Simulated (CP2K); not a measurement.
The N K edge of 2-isocyanooxazole was computed by TDDFT (CP2K XAS_TDP, aug-cc-pVDZ, TDA) at these levels: PBE0, PBEh(45%) and PBEh(45%) + GW2X. The first three lines of N2 (bonded to 2 C) with a strength over 0.0015, energy in eV and strength:

| run | first | second | third |
| --- | --- | --- | --- |
| 1 | 389.66 (0.011) | 390.27 (0.029) | 392.31 (0.020) |
| 2 | 396.84 (0.023) | 397.05 (0.035) | 399.89 (0.025) |
| 3 | 402.00 (0.023) | 402.21 (0.035) | 405.06 (0.025) |

Q: Which run is which?

Run 1: PBE0 (25 % exact exchange). Run 2: PBEh(45%) (45 % exact exchange). Run 3: PBEh(45%) + GW2X (45 % exact exchange). Self-interaction lifts the core level, so the uncorrected lines rise with the share of exact exchange. The GW2X run keeps the spacings of its parent: 0.21 eV between the first two lines in run 3, 0.21 eV in run 2. Its shift is +5.16 eV, since the Kohn–Sham level at this share of exchange lies that far above the quasiparticle level.

Wall times in the study that this comes from, which may hold more runs than are used here (CP2K, core-level spectrum, C4H2N2O, 9 atoms, basis aug-cc-pVDZ), all on 2 threads of Arm Neoverse V1, shared host:

| level | runs | wall time |
| --- | --- | --- |
| PBEh(45%), all-electron | 2 | 30 to 92 s each |
| PBE0, all-electron | 1 | 88 s |

[Hosts, paths, dates, database ids (printed as entryN), source tags and the programs' standing remarks are cut or masked in the printed files.]
